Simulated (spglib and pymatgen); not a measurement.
```yaml
crystal:
  lattice:
    - [4.02764, 0.00000, 0.00000]
    - [0.00000, 4.02764, 0.00000]
    - [0.00000, 0.00000, 6.79635]
  atoms:
    - { symbol: Sm, position: [0.00000, 0.50000, 0.31163] }
    - { symbol: Sm, position: [0.50000, 0.00000, 0.68837] }
    - { symbol: Co, position: [0.00000, 0.00000, 0.00000] }
    - { symbol: Co, position: [0.50000, 0.50000, 0.00000] }
    - { symbol: Si, position: [0.00000, 0.50000, 0.82912] }
    - { symbol: Si, position: [0.50000, 0.00000, 0.17088] }
```

**Question.** Compute the reciprocal basis b1, b2, b3 (a_i·b_j = 2π δ_ij).

**Answer.** rows in 1/Å:
```
1.5600  0.0000  0.0000
0.0000  1.5600  0.0000
0.0000  0.0000  0.9245
```

Zone volume 2.250 Å⁻³.

**Question.** How many irreducible k-points remain of a Γ-centred 12×12×8 mesh, with time reversal?

**Answer.** 140 of 1152.

Structure: Materials Project mp-1019108, relaxed with DFT. Worked out with spglib and pymatgen to 0.01 Å.
